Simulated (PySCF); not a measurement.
Gas-phase reaction: 2 BCl + 2 HCl + 2 NH₂ + Cl₂ → 2 BCl₃.NH₃

Method: PySCF energies plus ideal-gas RRHO corrections (1 bar). † marks an energy on the PBE0/def2-TZVP geometry and frequencies; other levels use their own. MP2 and CCSD(T) freeze the core. Open shells (unrestricted): NH₂ (multiplicity 2); the rest are closed-shell singlets. Adducts (BCl₃.NH₃) have no counterpoise correction, and HF, PBE, BLYP, B3LYP and PBE0 lack dispersion. BCl₃.NH₃: computed as isolated molecules; such fragments, hydroxides, amides, oligomers or adducts are transient or little studied in the gas. MP2 isn't extrapolated to the basis-set limit. CCSD(T) isn't extrapolated to the basis-set limit.

MP2/def2-TZVPP† gives ΔH°(298 K) = -1752 kJ.

What do PBE/def2-SVP, LDA/def2-TZVP†, CCSD(T)/def2-TZVPP† give?

PBE/def2-SVP: -1775 kJ; LDA/def2-TZVP†: -1946 kJ; CCSD(T)/def2-TZVPP†: -1611 kJ. For scale, ΔH°(298 K) is -1752 kJ at this level, -1671 kJ at ωB97M-V/def2-TZVP†, and runs from -1946 to -1382 kJ over the 20 levels computed.
